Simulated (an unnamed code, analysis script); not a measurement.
**Constrained moments in FeCo (Wairauite)**

Wanted: the stiffness of the order of FeCo (Wairauite) against turning one moment and its images, from self-consistent constrained states.

Main program and level: unnamed code; LDA, PAW set soft_2 (files made for PBE).

### Step 1. The starting structure

Symmetry: Pm-3m, No. 221, cubic system. The conventional cell has a = 2.857 Å, b = 2.857 Å, c = 2.857 Å, α = 90.00°, β = 90.00°, γ = 90.00°. Fe has 8 Co at 2.47 Å nearest. Nearest to Co lie 8 Fe at 2.47 Å. Farther neighbours are not listed.

Coordinates:

```cif
data_structure
_symmetry_space_group_name_H-M 'Pm-3m'
_symmetry_Int_Tables_number 221
_cell_length_a 2.8570
_cell_length_b 2.8570
_cell_length_c 2.8570
_cell_angle_alpha 90.000
_cell_angle_beta 90.000
_cell_angle_gamma 90.000
_cell_volume 23.32
loop_
_atom_site_label
_atom_site_type_symbol
_atom_site_symmetry_multiplicity
_atom_site_Wyckoff_symbol
_atom_site_fract_x
_atom_site_fract_y
_atom_site_fract_z
_atom_site_occupancy
Fe1 Fe 1 b 0.50000 0.50000 0.50000 1
Co1 Co 1 a 0.00000 0.00000 0.00000 1
```

The cell of this run holds 2 atoms, 2 of them with a starting moment; values «a cell» refer to the cell of the run in question.

### Step 2. Two spin channels first

The work starts on two spin channels, which tell the size of the moments.

input.yaml

```yaml
crystal:
  lattice:
    - [2.857, 0.0, 0.0]
    - [0.0, 2.857, 0.0]
    - [0.0, 0.0, 2.857]
  atoms:
    - { symbol: Fe, position: [0.5, 0.5, 0.5], spin: 2.8 }
    - { symbol: Co, position: [0.0, 0.0, 0.0], spin: 2.0 }
magnetization:
  spin_polarized: true
kpoints:
  mp_grid: { grid: [9, 9, 9] }
hamiltonian:
  xc: lda
scf:
  occupations: { method: fermi_dirac, width: 0.1 }
  max_iter: 120
  convergence: { dr2_threshold: 1.0e-08 }
basis:
  ecutwfc: 350.0
```

Launch:

```sh
> dft run input.yaml --threads 4 --pin off --max-ram 16384MiB --backend cpu --events-out ev --progress --plain --runs-dir out
```

Numbers of over 12 decimals in the logs are rounded to 6 here.

Log:

```text
Warning: basis.ecutwfc = 350 eV is below the records' recommended 420 eV, and the density's cutoff is lower with it unless basis.ecutrho_ratio is high enough to keep the records' density cutoff: compare with a run at a higher cutoff
Engine: dft, aarch64-unknown-linux-gnu
Pseudopotentials: kind: paw
Pseudopotential: Fe, paw, valence charge 16, recommended cutoff 420 eV (normal), Fe.paw
Pseudopotential: Co, paw, valence charge 17, recommended cutoff 420 eV (normal), Co.paw
Functional definition: SPW92
  exchange = slater_x
  correlation = pw_c
Crystal: 2 atoms, lattice volume = 23.320 Å³
Basis set: ecut = 350 eV, 341 PW (Γ)
Bands: 23, of which v1, the nominal top of the filled ones, is band 17 counted from 1 (16 counted from 0)
Symmetry: 48 space group operations
Space group: Pm-3m (ITA 221), of the structure as read, at distance tolerance 2.9e-5 Å
Magnetic group: BNS 221.92 (UNI 1594), of the structure as read, at distance tolerance 2.9e-5 Å
k-points: 35 of 729
Non-local potential: Fe, projectors of the file, l = 0: 3, l = 1: 2, l = 2: 3, l = 3: 1
Non-local potential: Co, projectors of the file, l = 0: 3, l = 1: 2, l = 2: 3, l = 3: 1
PAW form: soft (Blöchl's): semilocal exchange-correlation on the pseudo side does not see the compensation charge
PAW frozen core: Fe, regenerated for the run's functional, and the local potential with it (the file was generated under x = pbe(κ = 0.804, μ = 0.219515), c = pbe(β = 0.066725))
PAW frozen core: Co, regenerated for the run's functional, and the local potential with it (the file was generated under x = pbe(κ = 0.804, μ = 0.219515), c = pbe(β = 0.066725))
PAW one-centre angular grid: Fe, 590 points (default); XC on 64 Gauss nodes
PAW one-centre angular grid: Co, 590 points (default); XC on 64 Gauss nodes
Initial density: superposition of atomic densities (chi_scale 0.1, normalization cell)
Starting moments: Σ|m| = 4.8 μB on 2 of 2 sites
Initial wavefunctions: pseudopotential atomic-orbital guess
Functional: x = slater, c = lda
SCF iter   1: F=—  HF=-9482.278801 eV  |F-HF|=—  |Δ(HF+E_count)|=         —  Δρ=9.51e-2 (↑3.82e-2 ↓9.51e-2)  dr2=2.32e0  dr2_m=2.22e-1  M=4.596 μB ∫|m|=4.652 μB  β_m=0.30  ethr=3.10e-3  ⟨swp⟩=4.1  Hψ=5766  notcnv=0
Mixer restart at iter 1: flushing history
preconditioner: auto → none  [metal: Δε(μ)=0.041 eV  Ē_g=8.522 eV  σ=0.100 eV  W_gap=0.10  n_scr=6 (ndim 8)  ℏωp=31.7 eV  f_vac=0.000  D(μ)=1.51/eV (n_scr^D=18)  sad-step TF]
SCF iter   2: F=—  HF=-9481.462763 eV  |F-HF|=—  |Δ(HF+E_count)|=   8.16e-1  Δρ=4.68e-2 (↑1.48e-2 ↓4.68e-2)  dr2=2.05e-1  dr2_m=1.88e-1  M=4.626 μB ∫|m|=4.710 μB  β_m=0.37  ethr=3.10e-3  ⟨swp⟩=2.5  Hψ=3073  notcnv=0  defer=8
SCF iter   3: F=—  HF=-9481.914209 eV  |F-HF|=—  |Δ(HF+E_count)|=   4.51e-1  Δρ=2.28e-2 (↑2.28e-2 ↓1.53e-2)  dr2=4.97e-2  dr2_m=6.02e-2  M=4.559 μB ∫|m|=4.677 μB  β_m=0.47  ethr=6.21e-4  ⟨swp⟩=2.2  Hψ=2481  notcnv=0  defer=8
SCF iter   4: F=—  HF=-9482.218147 eV  |F-HF|=—  |Δ(HF+E_count)|=   3.04e-1  Δρ=3.03e-2 (↑1.55e-2 ↓3.03e-2)  dr2=3.17e-1  dr2_m=2.46e-2  M=4.487 μB ∫|m|=4.620 μB  β_m=0.39  ethr=1.51e-4  ⟨swp⟩=2.1  Hψ=3212  notcnv=0  defer=8
SCF iter   5: F=—  HF=-9482.360214 eV  |F-HF|=—  |Δ(HF+E_count)|=   1.42e-1  Δρ=9.34e-3 (↑5.63e-3 ↓9.34e-3)  dr2=2.30e-2  dr2_m=5.56e-3  M=4.445 μB ∫|m|=4.599 μB  β_m=0.70  ethr=1.51e-4  ⟨swp⟩=2.1  Hψ=3053  notcnv=0  defer=8
SCF iter   6: F=—  HF=-9482.449632 eV  |F-HF|=—  |Δ(HF+E_count)|=   8.94e-2  Δρ=1.92e-3 (↑1.92e-3 ↓5.65e-4)  dr2=2.82e-4  dr2_m=2.61e-4  M=4.386 μB ∫|m|=4.559 μB  β_m=0.65  ethr=6.97e-5  ⟨swp⟩=2.0  Hψ=3532  notcnv=0  defer=8
SCF iter   7: F=—  HF=-9482.449626 eV  |F-HF|=—  |Δ(HF+E_count)|=   5.29e-6  Δρ=9.39e-4 (↑9.39e-4 ↓3.67e-4)  dr2=5.82e-5  dr2_m=7.70e-5  M=4.386 μB ∫|m|=4.559 μB  β_m=0.83  ethr=8.56e-7  ⟨swp⟩=2.3  Hψ=2379  notcnv=0  defer=8
SCF iter   8: F=—  HF=-9482.449645 eV  |F-HF|=—  |Δ(HF+E_count)|=   1.82e-5  Δρ=1.87e-4 (↑2.29e-5 ↓1.87e-4)  dr2=6.24e-6  dr2_m=1.52e-6  M=4.385 μB ∫|m|=4.558 μB  β_m=0.88  ethr=1.76e-7  ⟨swp⟩=2.0  Hψ=2748  notcnv=0  defer=8
SCF iter   9: F=—  HF=-9482.449644 eV  |F-HF|=—  |Δ(HF+E_count)|=   2.86e-7  Δρ=8.17e-6 (↑7.73e-6 ↓8.17e-6)  dr2=1.75e-8  dr2_m=8.97e-9  M=4.385 μB ∫|m|=4.557 μB  β_m=0.94  ethr=1.89e-8  ⟨swp⟩=2.1  Hψ=2155  notcnv=0  defer=8
SCF iter  10: F=—  HF=-9482.449644 eV  |F-HF|=—  |Δ(HF+E_count)|=   9.38e-8  Δρ=3.51e-6 (↑2.96e-6 ↓3.51e-6)  dr2=5.16e-9  dr2_m=1.38e-10  M=4.385 μB ∫|m|=4.557 μB  β_m=0.93  ethr=5.31e-11  ⟨swp⟩=2.0  Hψ=2652  notcnv=0  defer=8
SCF iter  11: F=—  HF=-9482.449644 eV  |F-HF|=—  |Δ(HF+E_count)|=   2.08e-9  Δρ=5.67e-6 (↑2.99e-6 ↓5.67e-6)  dr2=1.05e-8  dr2_m=6.80e-10  M=4.385 μB ∫|m|=4.557 μB  β_m=0.70  ethr=1.56e-11  ⟨swp⟩=2.0  Hψ=2781  notcnv=0  defer=8
SCF iter  12: F=-9482.449644 eV  HF=-9482.449644 eV  |F-HF|=2.24e-9  |Δ(HF+E_count)|=  9.53e-10  Δρ=2.80e-6 (↑1.24e-6 ↓2.80e-6)  dr2=2.45e-9  dr2_m=1.77e-10  M=4.385 μB ∫|m|=4.557 μB  ethr=1.56e-11  ⟨swp⟩=1.0  Hψ=3503  notcnv=0
SCF 1 converged in 12 iterations: F = -9482.449644 eV  dr2 = 2.45e-9
  greatest PAW one-centre occupation: 1.003 electrons in one spin orbital (limit 2), on the Fe atom at site 0 (counted from 0), in its partial waves of l = 1
SCF converged after 12 iterations
Magnetization: 4.3847 μB (18.6924 up, 14.3076 down)
Absolute magnetization: 4.5577 μB (∫|ρ↑−ρ↓|, with the PAW one-centre terms)
Spin contamination: 0.0583 ħ² per cell (⟨S²⟩ above its minimum at these occupations)
Per-site moments (μB) at R_I (Å): [(2.691946, 1.020622), (1.748968, 1.020622)]
Free energy (F): -9482.449644 eV
Harris-Foulkes:  -9482.449644 eV  (|F-HF|=2.24e-9)
Internal energy: -9482.393188 eV  (E = F + TS)
E sigma→0 (E₀):  -9482.421416 eV
Entropy (-TS):   -0.056457 eV (-28.228 meV/atom)
Fermi energy:    17.550208 eV
--- Per-component energies (eV) ---
  E_band       = -495.090744
  E_kinetic    = 800.486700
  E_local      = -5049.148691  (includes V_loc(G=0)·N_el)
  E_nonlocal   = 690.909134
  E_hartree    = 2108.088396
  E_xc         = -273.025058
  E_vxc        = -353.957006  (∫ρ·V_xc dr)
  E_paw        = -2764.296442  (= ΣΔE_a)
  E_vpaw       = -799.557212  (= ΣTr[D̂ρ^β])
  E_aug_tail   = 0.002138  (compensation charges beyond the density's cutoff)
  E_ewald      = -4996.229151
  E_core_change = 0.819786  (= ΣΔE_core)
  E_smearing   = -0.056457  (= −TS)
  E_closure    = -0.000000  (closes the sum)
  Σ components = -9482.449644   (vs F -9482.449644, Δ=0.00e0)
```

The job ended after 1.3 s (4 threads of Arm Neoverse V1, shared host; peak memory 0.32 GiB; 3.9 s of CPU time).

Reading the cycles: dr2 is the Hartree energy of the density residual (eV), the measure of convergence; HF is the Harris–Foulkes estimate of the energy, which meets the free energy F at convergence.

Spin moment in the atom's sphere by atom:

| atom | spin moment in the atom's sphere (μB) |
| --- | --- |
| Fe1 | 2.69 |
| Co2 | 1.75 |

Tables count atoms from 1; parts of the log count from 0.

The run ends ferromagnetic, with a net moment of 4.38 μB a cell. Only this order was typed.

### Step 3. Mesh refined

Levels at the Fermi energy are partly filled, so moments and energy differences can hang on the k-mesh, and the state is solved again on a denser one.

input.yaml, the sections that differ from step 2:

```yaml
crystal:
  lattice:
    - [2.857, 0.0, 0.0]
    - [0.0, 2.857, 0.0]
    - [0.0, 0.0, 2.857]
  atoms:
    - { symbol: Fe, position: [0.5, 0.5, 0.5], spin: 2.69 }
    - { symbol: Co, position: [0.0, 0.0, 0.0], spin: 1.75 }
kpoints:
  mp_grid: { grid: [13, 13, 13] }
checkpoint:
  read: start
  write: ck
  compress: false
  write_wavefunctions: false
  write_every: 100000
# magnetization, hamiltonian, scf, basis: as in step 2
```

Log:

```text
[...]
SCF converged after 8 iterations
Magnetization: 4.4369 μB (18.7184 up, 14.2816 down)
Absolute magnetization: 4.6006 μB (∫|ρ↑−ρ↓|, with the PAW one-centre terms)
[...]
Per-site moments (μB) at R_I (Å): [(2.718083, 1.020622), (1.768616, 1.020622)]
Free energy (F): -9482.447892 eV
[...]
Internal energy: -9482.392862 eV  (E = F + TS)
E sigma→0 (E₀):  -9482.420377 eV
Entropy (-TS):   -0.055029 eV (-27.515 meV/atom)
Fermi energy:    17.538546 eV
[...]
```

Wall time 1.5 s (4 threads); peak memory 0.35 GiB.

Spin moment in the atom's sphere by atom:

```
atom  spin moment in the atom's sphere (μB)
 Fe1                                   2.72
 Co2                                   1.77
```

The run ends ferromagnetic, with a net moment of 4.44 μB a cell, against 4.38 μB on the first mesh.

### Step 4. The batch

A canted state is in general not stationary, so a lock holds the direction of each moment by a field that the run finds for itself, and its size too. One batch solves all states on one mesh, so that their energies can be subtracted.

The input counts atoms from 0. Atom 1 (Co) is the turned one, and with it all its lattice images, and atoms 0 and 1 are the pair of the four-state map.

input.yaml, the sections that differ from step 3:

```yaml
crystal:
  lattice:
    - [2.857, 0.0, 0.0]
    - [0.0, 2.857, 0.0]
    - [0.0, 0.0, 2.857]
  atoms:
    - { symbol: Fe, position: [0.5, 0.5, 0.5], spin: 2.72, spin_axis: [0.0, 0.0, 1.0] }
    - { symbol: Co, position: [0.0, 0.0, 0.0], spin: 1.77, spin_axis: [0.0, 0.0, 1.0] }
magnetization:
  noncollinear: true
magnetic_configurations:
  lock: { kind: vector }
  seed: rotate
  angular_fan:
    site: 1
    rotation_axis: [0, 1, 0]
    angles_deg: [0, 15, 30, 60, 90, 120, 150, 180]
  four_state: { pairs: [[0, 1]], components: [xx], spectator_axis: [0, 0, 1] }
# kpoints, hamiltonian, scf, basis: as in step 3
# checkpoint: removed
```

Log:

```text
[...]
Crystal: 2 atoms, lattice volume = 23.320 Å³
Basis set: ecut = 350 eV, 341 PW (Γ)
Bands: 42, of which v1, the nominal top of the filled ones, is band 33 counted from 1 (32 counted from 0)
Symmetry: 8 space group operations
k-points: 1099 of 2197 (irreducible under 2 space group operations)
[...]
Starting moments: Σ|m| = 4.49 μB on 2 of 2 sites
[...]
SCF iter  15: F=-9482.447892 eV  HF=-9482.447892 eV  |F-HF|=9.28e-11  |Δ(HF+E_count)|=   2.24e-9  Δρ=8.81e-7  dr2=1.38e-10  dr2_m=1.28e-11  ethr=3.63e-11  |M|=4.44e0 ∫|m|=4.60e0 μB  |m|>n=0.0e0 m-floor=0.0e0 τ_xc=3.1e-33  ⟨swp⟩=3.2  Hψ=108972  notcnv=0
SCF 1 converged in 15 iterations: F = -9482.447892 eV  dr2 = 1.38e-10
[...]
the search or the solves at the SCF's close seem to have found levels that the self-consistency loop had missed (the run counts 61). By its estimate they hold under 1e-12 electrons; where the run keeps them, the occupations were computed again with them
── magnetic configuration reference member: converged ──
── magnetic configuration member 1/12: J0-1.xx.pp ──
[...]
SCF 1 converged in 3 iterations: F = -9482.447892 eV  dr2 = 4.47e-10
── member 1 J0-1.xx.pp: converged ──
── magnetic configuration member 2/12: J0-1.xx.pm ──
[...]
Constraint outer step 1 at iter 14: max|Δm| = 2.22e-1 μB  λ_eff = 1.000 eV/μB²  [c0 t3: gradient δμ = +4.442e-1 eV/μB]
[...]
SCF 1 converged in 38 iterations: F = -9481.261515 eV  dr2 = 9.42e-11
at 1 of the mixer's solves, the last at iteration 23, it left a direction of its history that read negative out of its fit and stepped the other way along it
── member 2 J0-1.xx.pm: converged ──
── magnetic configuration member 3/12: J0-1.xx.mp ──
[...]
SCF 1 converged in 38 iterations: F = -9481.261515 eV  dr2 = 9.49e-11
[...]
── member 3 J0-1.xx.mp: converged ──
── magnetic configuration member 4/12: J0-1.xx.mm ──
[...]
SCF 1 converged in 3 iterations: F = -9482.447892 eV  dr2 = 4.48e-10
── member 4 J0-1.xx.mm: converged ──
── magnetic configuration member 5/12: fan1.0 ──
[...]
SCF 1 converged in 3 iterations: F = -9482.447892 eV  dr2 = 4.47e-10
── member 5 fan1.0: converged ──
── magnetic configuration member 6/12: fan1.15 ──
Symmetry: 2 space group operations
k-points: 1099 of 2197
[...]
SCF 1 converged in 19 iterations: F = -9482.425507 eV  dr2 = 2.48e-10
── member 6 fan1.15: converged ──
── magnetic configuration member 7/12: fan1.30 ──
[...]
SCF 1 converged in 28 iterations: F = -9482.356521 eV  dr2 = 4.80e-9
── member 7 fan1.30: converged ──
── magnetic configuration member 8/12: fan1.60 ──
[...]
SCF 1 converged in 35 iterations: F = -9482.106715 eV  dr2 = 3.93e-9
[...]
── member 8 fan1.60: converged ──
── magnetic configuration member 9/12: fan1.90 ──
[...]
SCF 1 converged in 37 iterations: F = -9481.784373 eV  dr2 = 6.91e-9
[...]
── member 9 fan1.90: converged ──
── magnetic configuration member 10/12: fan1.120 ──
[...]
SCF 1 converged in 43 iterations: F = -9481.497171 eV  dr2 = 2.82e-9
── member 10 fan1.120: converged ──
── magnetic configuration member 11/12: fan1.150 ──
[...]
SCF 1 converged in 43 iterations: F = -9481.317800 eV  dr2 = 8.00e-9
── member 11 fan1.150: converged ──
── magnetic configuration member 12/12: fan1.180 ──
[...]
SCF 1 converged in 38 iterations: F = -9481.261515 eV  dr2 = 9.72e-11
[...]
── member 12 fan1.180: converged ──
SCF converged after 15 iterations
Magnetization: |M| = 4.4369 μB,  M = (+0.0000, -0.0000, +4.4369) μB
Absolute magnetization: 4.6006 μB (∫|m|, with the PAW one-centre terms)
  site 0: m = (-0.0000, -0.0000, +2.7181) μB, |m| = 2.7181 μB  (R = 1.02 Å)
  site 1: m = (-0.0000, -0.0000, +1.7686) μB, |m| = 1.7686 μB  (R = 1.02 Å)
--- Magnetisation constraints (ε_frz = 1.0e-4 eV) ---
  site  kind           target                      achieved (μB)             |Δ|max (μB)  g (eV/μB)                 λ_eff  esc  ok   flags
  0     per_site_axis  ê (+0.000, +0.000, +1.000)  (+0.000, +0.000, +2.718)  0.00e0       (+0.0e0, +0.0e0, +0.0e0)  1.000  0    yes
  1     per_site_axis  ê (+0.000, +0.000, +1.000)  (+0.000, +0.000, +1.769)  0.00e0       (+0.0e0, +0.0e0, +0.0e0)  1.000  0    yes
Free energy (F): -9482.447892 eV
[...]
Internal energy: -9482.392863 eV  (E = F + TS)
E sigma→0 (E₀):  -9482.420377 eV
Entropy (-TS):   -0.055029 eV (-27.515 meV/atom)
Fermi energy:    17.538552 eV
[...]
--- Band table (eV; the first three rows and the last of 1099) ---
  k-point 0: bands = [... 29 lower, 16.4685, 16.8182, 16.8182, 16.8182, 18.2162, 18.2162, 19.1209, 19.1209, ... 5 higher]
  k-point 1: bands = [... 29 lower, 16.4997, 16.7151, 16.7151, 16.7755, 18.1556, 18.2397, 18.9914, 18.9914, ... 5 higher]
  k-point 2: bands = [... 29 lower, 16.4648, 16.4648, 16.5924, 16.6776, 17.9769, 18.3059, 18.6766, 18.6766, ... 5 higher]
  k-point 1098: bands = [... 29 lower, 16.1085, 16.3877, 16.6744, 16.6761, 17.0212, 17.4282, 17.5152, 17.9164, ... 5 higher]
--- Magnetic configurations: 12 members + reference (common group order 2, 1099 k-points under it; vector lock λ = 1 eV/μ_B², moment radius default, seed rotate, symmetry detected) ---
  F: the free energy, without the constraint's penalty, at the texture the member reached; Δ(F+E_count)@target: (F + electron-count term + first-order target correction) against the reference's — the energy at the target texture, the difference a fit consumes
  member                      status             F (eV) Δ(F+E_count)@target (meV)  max|Δm| μB  max|g| eV/μB  outer  esc   |G|
  reference                converged      -9482.4478919                    +0.000      0.00e0        0.00e0      0    0     8
  J0-1.xx.pp               converged      -9482.4478919                    +0.000     4.46e-6       8.92e-6      0    0     8
  J0-1.xx.pm               converged      -9481.2615152                 +1188.140     2.84e-3       5.95e-1      2    0     8
  J0-1.xx.mp               converged      -9481.2615152                 +1188.140     2.84e-3       5.95e-1      2    0     8
  J0-1.xx.mm               converged      -9482.4478919                    +0.000     4.46e-6       8.92e-6      0    0     8
  fan1.0                   converged      -9482.4478919                    +0.000     4.46e-6       8.92e-6      0    0     8
  fan1.15                  converged      -9482.4255074                   +23.197     5.87e-3       9.71e-2      1    0     2
[...]
fan1.60                  converged      -9482.1067153                  +339.938     3.80e-3       3.31e-1      3    0     2
[...]
fan1.120                 converged      -9481.4971709                  +949.221     5.64e-3       4.95e-1      3    0     2
  fan1.150                 converged      -9481.3178005                 +1127.763     5.31e-3       5.81e-1      3    0     2
[...]
no lower state was looked for behind 12 of the runs: none is made under a magnetisation constraint held to the close
```

Elapsed: 33 min, on 4 threads; peak memory 1.6 GiB.

The batch gives an energy and a set of moments for each member that converges.

### Step 5. Side runs that gave no result

| changed | outcome |
| --- | --- |
| hamiltonian.hubbard | refused or stopped by the program |

### Step 6. Reading the batch

All numbers here come from the batch. Energies are free energies plus the run's first-order correction to the targets, less the reference.

```csv
angle (°),energy (meV a cell),turned moment (μB)
0,0.00,1.769
15,23.20,1.767
30,91.32,1.767
60,339.94,1.769
90,663.61,1.767
120,949.22,1.769
150,1127.76,1.771
180,1188.14,1.766
```

A fit E(θ) = A (1 − cos θ) + B sin²θ to the 7 turned states whose moment kept its size within 15 % gives A = 596 meV and B = 65.8 meV, with an r.m.s. miss of 4.4 meV. A > 0 favours the reference's alignment.

Four states with the pair along the Cartesian axes ±a and ±b give J_ab = −(E₊₊ − E₊₋ − E₋₊ + E₋₋)/8 for unit vectors and ordered pairs, summed over the partner's lattice images.

E = -sum over ordered pairs e.J.e (each pair twice); positive J favours parallel moments. Four-state couplings:

```
component  J summed over the partner's images (meV)
       xx                                       297
```

### Step 7. What came out

* energy at 180°: 1188 meV a cell
* turned moment: 1.77 μB at 0°, 1.77 μB at 180°
* bilinear term A: 596 meV
* biquadratic term B: 65.8 meV
* J_xx, summed over images: 297 meV

What this shows: Every turn costs energy, 1188 meV a cell at 180°, so the ferromagnetic reference is stable against this one rotation; no orders other than those typed and the 180° state were run. The lock holds the size of the moment too. The biquadratic term is 11 % of the bilinear one, so a Heisenberg term alone is not enough; B > 0 favours collinear states. With two magnetic atoms a cell and E = −Σ J e·e over ordered pairs, the couplings of one atom to all images of the other sum to 298 meV. The four collinear states favour parallel moments of the pair, with J_xx = 297 meV over all images. Spin–orbit coupling is switched off, and couplings of the turned atom to its own lattice images don't enter, since these turn with it. The cutoff lies under the one recommended for these files, as the program warns. Energies are free energies at a smearing of 0.1 eV, and with partly filled levels differences shift, at times strongly, as the smearing goes to zero.

[Logs and program files are shortened in this print: banners, set-up blocks, solver, clock and traceback lines can be left out without a mark of their own.]

[Logs are printed without paths, hosts, clocks, repeated set-up lines and the standing remarks that a program may print on its own settings, such as how far it seeks lower states.]

[Hosts, paths, dates, database ids (printed as entryN), source tags and the programs' standing remarks are cut or masked in the printed files.]
